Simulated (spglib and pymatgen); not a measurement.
# GaBi in F-43m

Space group F-43m (No. 216); a = 6.365 Å, b = 6.365 Å, c = 6.365 Å, α = 90.00°, β = 90.00°, γ = 90.00°

```json
[
 {"atom": "Ga", "site": "4c", "symmetry": "-43m", "x": "0.2500", "y": "0.2500", "z": "0.2500"},
 {"atom": "Bi", "site": "4a", "symmetry": "-43m", "x": "0.0000", "y": "0.0000", "z": "0.0000"}
]
```

Question: Decompose the zone-centre vibrations into irreducible representations and say which are IR or Raman active.

Answer: Point group -43m, 2 atoms in the primitive cell, 6 modes. Γ = 2T2. Acoustic: T2. IR active: T2. Raman active: T2. Silent: none. (Labels as in phonopy's character tables, standard setting.)

Coordinates from mp-1018126 of the Materials Project (computed, not measured). By spglib and pymatgen, symprec 0.01 Å.
